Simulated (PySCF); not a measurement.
Gas-phase reaction: 4 AlCl2F → 2 AlClF + 2 AlCl3 + F2

Computed with PySCF and rigid-rotor harmonic-oscillator thermochemistry at 1 bar. The comparison is the NASA 1993 polynomial table, which mixes measured and estimated data. After a fit of one offset per element over all species, the range-separated, M06-2X, PBE0/def2-QZVP and CCSD(T)/def2-TZVPP enthalpies, where run, lie to one side of the table for AlClF (+54 kJ/mol): a fault of the table's entry, another state or a shared error of the levels is possible; this was not checked at source. † marks an energy on the PBE0/def2-TZVP geometry and frequencies; other levels use their own. MP2 freezes the core. 6-31G* has spherical d functions here. Open shells (unrestricted): AlClF (multiplicity 2); the rest are closed-shell singlets. For this reaction the table lies outside the span of B3LYP, CCSD(T), M06-2X, MP2, PBE0, r2SCAN, ωB97M-V, ωB97X-V in their largest bases here; which side is off was not settled. MP2 isn't extrapolated to the basis-set limit; its ΔH°(298 K) is 1151.3 kJ in def2-SVP and 1167.1 kJ in def2-TZVPP. The harmonic model lacks anharmonicity and excited electronic states, which grow with temperature; levels with a mode under 35 cm⁻¹ are left out. The table's entry may be an old estimate for AlCl2F, AlClF, AlCl3 (not checked at source).

log10 K (1 bar standard state):

```
T (K)  table  BLYP/def2-TZVP†  HF/6-31G*  MP2/def2-SVP†
-----  -----  ---------------  ---------  -------------
500    -98.1           -102.9     -107.0         -112.3
600    -80.5            -84.5      -87.8          -92.3
1200   -36.5            -38.5      -40.1          -42.4
1400   -30.2            -31.9      -33.3          -35.3
2500   -13.8            -14.8      -15.5          -16.7
```
Ten kJ in ΔG° is worth 1.04 decades in K at 500 K and 0.21 at 2500 K.
